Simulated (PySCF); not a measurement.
Gas-phase reaction: 3 SiF2(OH)2 = 2 SiF3OH + SiH2 + 3 O + H2O

Method: PySCF energies plus ideal-gas RRHO corrections (1 bar). † marks an energy on the PBE0/def2-TZVP geometry and frequencies; other levels use their own. CCSD(T) freezes the core. 6-31G* has spherical d functions here. Open shells (unrestricted): O (multiplicity 3, electronic degeneracy 9); the rest are closed-shell singlets. Spin-orbit splitting is ignored; it lowers the true energy and changes the entropy of O. B3LYP is the form with VWN-RPA correlation. No R ln 2 is added for the mirror-image form of SiF2(OH)2. SiF2(OH)2, SiF3OH: computed as isolated molecules; such fragments, hydroxides, amides, oligomers or adducts are transient or little studied in the gas. CCSD(T) isn't extrapolated to the basis-set limit; its ΔH°(298 K) is 1887.9 kJ in def2-SVP and 2045.2 kJ in def2-TZVPP. The harmonic model lacks anharmonicity and excited electronic states, which grow with temperature; levels with a mode under 35 cm⁻¹ are left out. Internal rotation in SiF2(OH)2, SiF3OH is treated as a harmonic vibration of one conformer, which makes the entropy rough.

```tsv
level	ΔE electronic, kJ	ΔH°(298 K), kJ	ΔS°(298 K), J/K	ΔG°(1000 K), kJ
B3LYP/6-31G*	2014	1968	542	1427
BLYP/def2-TZVP†	2102	2054	538	1517
CCSD(T)/def2-SVP†	1935	1888	538	1351
M06-2X/def2-TZVP†	2190	2142	538	1605
PBE/def2-SVP	2158	2113	535	1581
PBE0/def2-QZVP†	2133	2086	538	1549
LDA/def2-TZVP†	2548	2500	538	1963
ωB97M-V/def2-TZVP†	2154	2106	538	1569
ωB97X-V/def2-TZVP†	2149	2102	538	1565
```
ΔH° is lowest at CCSD(T)/def2-SVP† and highest at LDA/def2-TZVP†. No reference value is set beside these.
